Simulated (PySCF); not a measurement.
Gas-phase reaction: 2 SnS + 4 H2S → 2 SnH4 + 3 S2

Energies from PySCF (xtb for GFN2), thermal terms from the rigid-rotor harmonic-oscillator model, ideal gas at 1 bar. † marks an energy on the PBE0/def2-TZVP geometry and frequencies; other levels use their own. Open shells (unrestricted): S2 (multiplicity 3); the rest are closed-shell singlets. GFN2 has no spin-polarisation term. B3LYP is the form with VWN-RPA correlation. Sn: scalar-relativistic def2 core potential, no spin-orbit coupling. The harmonic model lacks anharmonicity and excited electronic states, which grow with temperature; levels with a mode under 35 cm⁻¹ are left out.

```csv
level,"ΔE electronic, kJ","ΔH°(298 K), kJ","ΔS°(298 K), J/K","ΔG°(1800 K), kJ"
B3LYP/def2-TZVP†,538,513,-169,783
GFN2-xTB,549,533,-169,806
HF/def2-TZVP†,415,390,-169,660
M06-2X/def2-TZVP†,556,531,-169,802
PBE0/def2-SVP†,535,510,-169,781
PBE0/def2-TZVP,509,485,-169,755
```
ΔH° is lowest at HF/def2-TZVP† and highest at GFN2-xTB. No reference value is set beside these.
